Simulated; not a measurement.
Reaction: C3H6O (SMILES CCC=O) → C3H6O (SMILES CC(C)=O)
Each species at its own B3LYP-D3(BJ)/def2-TZVP minimum, one conformer.

Total energies in hartree. Open shells are spin-unrestricted; no spin-orbit coupling. Correlated methods leave the cores frozen. No relativity.

```csv
species,HF/cc-pVTZ,CCSD(T)/cc-pVTZ,HF/cc-pVQZ,CCSD(T)/cc-pVQZ,CCSD(T)/cc-pVDZ,CCSDT(Q)/cc-pVDZ
1: C3H6O (SMILES CCC=O),-192.02369,-192.82682,-192.03727,-192.88522,-192.62813,-192.63054
"2: C3H6O (propan-2-one, SMILES CC(C)=O)",-192.03408,-192.83646,-192.04789,-192.89543,-192.63669,-192.63907
```

Q: Work out the isomerisation energy (electronic) in kJ/mol: take Hartree-Fock from cc-pVQZ, extrapolate the CCSD(T) correlation energy as X^-3 (X = 3, 4), and add CCSDT(Q) - CCSD(T) in cc-pVDZ. 1 hartree = 2625.5 kJ/mol.

A: 
Species 1: correlation (64·(-0.84795) - 27·(-0.80313))/37 = -0.88066; step -0.00241; E1 = -192.03727 + (-0.88066) + (-0.00241) = -192.92034
Species 2: correlation (64·(-0.84754) - 27·(-0.80238))/37 = -0.88049; step -0.00238; E2 = -192.04789 + (-0.88049) + (-0.00238) = -192.93076
-1·E1 +1·E2 = -0.01042 hartree = -27.4 kJ/mol.
